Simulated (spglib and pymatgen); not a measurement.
Space group Pna2₁ (No. 33); a = 7.408 Å, b = 6.056 Å, c = 8.868 Å, α = β = γ = 90.00°

```csv
atom,site,symmetry,x,y,z
Sm,4a,1,0.1175,0.0632,0.7418
B,4a,1,0.3560,0.0992,0.0719
S,4a,1,0.1735,0.8322,0.4445
S,4a,1,0.2053,0.8651,0.0430
S,4a,1,0.0037,0.3882,0.2328
```

All B atoms are moved by 0.15 Å along [010], the rest is kept.

Problem. Give the symmetry of the changed crystal and its independent sites.

Solution. Monoclinic, point group m (order 2, from 4), Pearson symbol mP20. Geometry alone; nothing is said of energy. Sites in one of the equivalent settings:

Space group Pc (No. 7); a = 6.056 Å, b = 7.408 Å, c = 10.739 Å, α = 90.00°, β = 124.33°, γ = 90.00°

| atom | site | symmetry | x | y | z |
|---|---|---|---|---|---|
| Sm | 2a | 1 | 0.3049 | 0.6325 | 0.2418 |
| Sm | 2a | 1 | 0.6786 | 0.1325 | 0.2418 |
| B | 2a | 1 | 0.6463 | 0.6060 | 0.0719 |
| B | 2a | 1 | 0.9479 | 0.1060 | 0.0719 |
| S | 2a | 1 | 0.7767 | 0.4235 | 0.4445 |
| S | 2a | 1 | 0.6123 | 0.0765 | 0.9445 |
| S | 2a | 1 | 0.4081 | 0.4553 | 0.0430 |
| S | 2a | 1 | 0.1779 | 0.0447 | 0.5430 |
| S | 2a | 1 | 0.8446 | 0.2463 | 0.7328 |
| S | 2a | 1 | 0.1210 | 0.2537 | 0.2328 |

Structure: Materials Project mp-972448, relaxed with DFT. By spglib and pymatgen, symprec 0.01 Å.
